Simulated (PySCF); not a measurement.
Gas-phase reaction: 2 TaCl5 + N2H2 ⇌ 2 TaCl3NH + 4 Cl

Method: PySCF energies plus ideal-gas RRHO corrections (1 bar). † marks an energy on the PBE0/def2-TZVP geometry and frequencies. MP2 and CCSD(T) freeze the core. Open shells (unrestricted): Cl (multiplicity 2); the rest are closed-shell singlets. Spin-orbit splitting is ignored; it lowers the true energy and changes the entropy of Cl. Ta: scalar-relativistic def2 core potential, no spin-orbit coupling. TaCl3NH: computed as isolated molecules; such fragments, hydroxides, amides, oligomers or adducts are transient or little studied in the gas. MP2 isn't extrapolated to the basis-set limit. CCSD(T) isn't extrapolated to the basis-set limit.

CCSD(T)/def2-SVP† gives ΔH°(298 K) = 725 kJ.

Question: What do PBE0/def2-SVP†, MP2/def2-SVP†, MP2/def2-TZVPP† give?

Answer: PBE0/def2-SVP†: 846 kJ; MP2/def2-SVP†: 717 kJ; MP2/def2-TZVPP†: 808 kJ. For scale, ΔH°(298 K) is 725 kJ at this level, 855 kJ at ωB97M-V/def2-TZVP†, and runs from 495 to 1084 kJ over the 17 levels computed.
